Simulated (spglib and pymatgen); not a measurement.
```cif
data_Co2La2Si6
_chemical_formula_sum 'La2 Co2 Si6'
_space_group_name_H-M_alt 'I4mm'
_space_group_IT_number 107
_space_group_name_Hall 'I 4 -2'
_cell_length_a 4.16447
_cell_length_b 4.16447
_cell_length_c 9.64073
_cell_angle_alpha 90.000
_cell_angle_beta 90.000
_cell_angle_gamma 90.000
loop_
_atom_site_label
_atom_site_type_symbol
_atom_site_symmetry_multiplicity
_atom_site_Wyckoff_symbol
_atom_site_fract_x
_atom_site_fract_y
_atom_site_fract_z
_atom_site_occupancy
La1 La 2 a 0.00000 0.00000 0.00496 1
Co1 Co 2 a 0.00000 0.00000 0.66193 1
Si1 Si 2 a 0.00000 0.00000 0.42530 1
Si2 Si 4 b 0.00000 0.50000 0.26141 1
```

Question: Do the factor-group analysis of the Γ-point phonons.

Answer: Point group 4mm, 5 atoms in the primitive cell, 15 modes. Γ = 4A1 + B1 + 5E. Acoustic: A1 + E. IR active: 3A1 + 4E. Raman active: 3A1 + B1 + 4E. Silent: none. (Labels as in phonopy's character tables, standard setting.)

Structure: Materials Project mp-1068559, relaxed with DFT. (spglib and pymatgen; tolerance 0.01 Å.)
